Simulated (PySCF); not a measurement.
Gas-phase reaction: 2 HSiNH2 + 2 SiH3 ⇌ SiH2(NH2)2 + 3 SiH2

Energies from PySCF (xtb for GFN2), thermal terms from the rigid-rotor harmonic-oscillator model, ideal gas at 1 bar. † marks an energy on the PBE0/def2-TZVP geometry and frequencies; other levels use their own. Open shells (unrestricted): SiH3 (multiplicity 2); the rest are closed-shell singlets. GFN2 has no spin-polarisation term. No R ln 2 is added for the mirror-image form of SiH2(NH2)2. HSiNH2, SiH2(NH2)2: computed as isolated molecules; such fragments, hydroxides, amides, oligomers or adducts are transient or little studied in the gas. The harmonic model lacks anharmonicity and excited electronic states, which grow with temperature; levels with a mode under 35 cm⁻¹ are left out. Internal rotation in HSiNH2, SiH2(NH2)2 is treated as a harmonic vibration of one conformer, which makes the entropy rough.

```csv
level,"ΔE electronic, kJ","ΔH°(298 K), kJ","ΔS°(298 K), J/K","ΔG°(800 K), kJ"
GFN2-xTB,-72,-77,-28,-55
PBE0/def2-QZVP†,91,81,-13,88
PBE0/def2-SVP†,105,95,-13,102
PBE0/def2-TZVP,92,82,-13,89
ωB97M-V/def2-TZVP†,43,34,-13,41
ωB97X-V/def2-TZVP†,58,48,-13,55
```
ΔH° is lowest at GFN2-xTB and highest at PBE0/def2-SVP†. No reference value is set beside these.
